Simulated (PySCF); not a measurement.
Gas-phase reaction: 3 GaCl + CCl₄ → 3 GaCl₂ + CCl

Computed with PySCF and rigid-rotor harmonic-oscillator thermochemistry at 1 bar. † marks an energy on the PBE0/def2-TZVP geometry and frequencies; other levels use their own. 6-31G* has spherical d functions here. Open shells (unrestricted): GaCl₂ (multiplicity 2), CCl (multiplicity 2); the rest are closed-shell singlets. Spin-orbit splitting is ignored; it lowers the true energy and changes the entropy of CCl. Ga: all electrons, no relativistic terms. GaCl₂: computed as isolated molecules; such fragments, hydroxides, amides, oligomers or adducts are transient or little studied in the gas.

ωB97X-V/def2-TZVP† gives ΔH°(298 K) = 254 kJ.

**Question.** What do BLYP/def2-TZVP†, PBE/def2-SVP, HF/6-31G* give?

**Answer.** BLYP/def2-TZVP†: 270 kJ; PBE/def2-SVP: 276 kJ; HF/6-31G*: 42 kJ. For scale, ΔH°(298 K) is 254 kJ at this level, 277 kJ at ωB97M-V/def2-TZVP†, and runs from 14 to 348 kJ over the 20 levels computed.
